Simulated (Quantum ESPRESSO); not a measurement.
Field gradients of AlP from the PAW reconstruction of the field gradient on a scalar-relativistic PBE ground state (a modified build of Quantum ESPRESSO, JTH datasets). The input of pw.x:

```
&CONTROL
  calculation = 'scf'
  prefix = 'x'
  pseudo_dir = './pseudo'
  outdir = './out'
  tprnfor = .true.
/
&SYSTEM
  ibrav = 0
  nat = 4
  ntyp = 2
  ecutwfc = 40
  ecutrho = 160
  occupations = 'fixed'
  nbnd = 12
/
&ELECTRONS
  conv_thr = 1e-11
/
ATOMIC_SPECIES
Al 26.982 Al.GGA_PBE-JTH.UPF
P 30.974 P.GGA_PBE-JTH.UPF
CELL_PARAMETERS angstrom
    3.863480074906     0.000000000000     0.000000000000
   -1.931740037453     3.345871891883     0.000000000000
    0.000000000000     0.000000000000     6.341440000000
ATOMIC_POSITIONS crystal
Al     0.333333000000     0.666667000000     0.000070000000
Al     0.666666333333     0.333333666667     0.500070000000
P      0.333333000000     0.666667000000     0.381237715598
P      0.666666333333     0.333333666667     0.881237715598
K_POINTS automatic
7 7 4 0 0 0
```
The cell was made here from a computed Materials Project entry: P3 and its equivalents moved by 0.04 Å along (0.00, 0.00, 1.00), space group kept. The parent is AlP in P6₃mc; whether this form has been observed was not checked. Stability against distortions was not tested.

Vzz is the sum of three terms, each taken along its main axis: the smooth valence density, the ions (nucleus and frozen core) with the augmentation charges of all other spheres, and the all-electron minus smooth density in the atom's own sphere. The split hangs on the datasets.  Cores are frozen. Against all-electron runs on small test molecules, this scheme's |Vzz| missed by −7 % on Al. P had no test against all-electron runs.

```tsv
site	smooth valence density	ions and other spheres	own sphere	Vzz (a.u.)
Al (atoms 1, 2)	0.016	-0.009	…	…
P (atoms 3, 4)	0.010	-0.006	…	…
```

Task: What belongs in the gaps?

Result: 
- Al (atoms 1, 2), own sphere: 0.065
- Al (atoms 1, 2), Vzz (a.u.): 0.071
- P (atoms 3, 4), own sphere: 0.037
- P (atoms 3, 4), Vzz (a.u.): 0.042
